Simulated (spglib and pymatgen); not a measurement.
Total pair distribution g(r) of the ideal crystal, all pairs weighted alike, broadened by a Gaussian of σ = 0.08 Å:

```
r (Å) | g(r)
      2.1 |  0.00
      2.2 |  0.03
      2.3 | ##### 0.48
      2.4 | ######################## 2.13
      2.5 | ############################## 2.64
      2.6 | ################# 1.45
      2.7 | ########## 0.84
      2.8 | ####### 0.61
      2.9 | #### 0.35
      3.0 | #### 0.32
      3.1 | ##### 0.48
      3.2 | ######### 0.76
      3.3 | ############## 1.26
      3.4 | ################ 1.41
      3.5 | ################# 1.46
      3.6 | ###################### 1.90
      3.7 | ###################### 1.96
      3.8 | ################# 1.46
      3.9 | ############# 1.12
      4.0 | ######### 0.76
      4.1 | ######## 0.70
      4.2 | ########### 1.01
      4.3 | ############ 1.04
      4.4 | ######### 0.83
      4.5 | ########### 0.96
      4.6 | ############## 1.23
      4.7 | ########### 0.93
      4.8 | ############ 1.05
      4.9 | ############# 1.15
      5.0 | ########### 0.99
      5.1 | ############ 1.09
      5.2 | ########## 0.91
      5.3 | ######## 0.71
      5.4 | ####### 0.61
      5.5 | ###### 0.52
      5.6 | ##### 0.46
      5.7 | ###### 0.56
      5.8 | ######## 0.72
      5.9 | ######### 0.82
      6.0 | ########## 0.88
```

Task: Which structure gives this pair distribution?
(A) Zr5Sb3S, P6₃/mcm (No. 193), a = b = 8.4561 Å, c = 6.1007 Å, α = β = 90.00°, γ = 120.00°
(B) Rb2Sb4S7, P-1 (No. 2), a = 7.8022 Å, b = 9.6321 Å, c = 11.5363 Å, α = 80.28°, β = 85.44°, γ = 77.11°
(C) SbS8Cl3, P-1 (No. 2), a = 8.2523 Å, b = 8.8861 Å, c = 10.9618 Å, α = 95.57°, β = 107.60°, γ = 111.25°

Result: B, Rb2Sb4S7, P-1 (No. 2), a = 7.8022 Å, b = 9.6321 Å, c = 11.5363 Å, α = 80.28°, β = 85.44°, γ = 77.11°

Other candidates: SbS8Cl3, DFT-relaxed, Materials Project mp-28064; Zr5Sb3S, DFT-relaxed, Materials Project mp-1189323.

Coordinates from mp-561051 of the Materials Project (computed, not measured). By spglib and pymatgen, symprec 0.01 Å.
